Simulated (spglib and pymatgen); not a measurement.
# NdAlGa in P-6m2

Space group P-6m2 (No. 187); a = b = 4.358 Å, c = 4.227 Å, α = β = 90.00°, γ = 120.00°

| atom | site | symmetry | x | y | z |
|---|---|---|---|---|---|
| Nd | 1a | -6m2 | 0.0000 | 0.0000 | 0.0000 |
| Al | 1d | -6m2 | 0.3333 | 0.6667 | 0.5000 |
| Ga | 1f | -6m2 | 0.6667 | 0.3333 | 0.5000 |

Do the factor-group analysis of the Γ-point phonons.

Point group -6m2, 3 atoms in the primitive cell, 9 modes. Γ = 3E' + 3A2''. Acoustic: E' + A2''. IR active: 2E' + 2A2''. Raman active: 2E'. Silent: none. (Labels as in phonopy's character tables, standard setting.)

The structure is the DFT-relaxed one (GGA, GGA+U or r2SCAN) of Materials Project entry mp-1220166. Analysis: spglib and pymatgen, 0.01 Å.
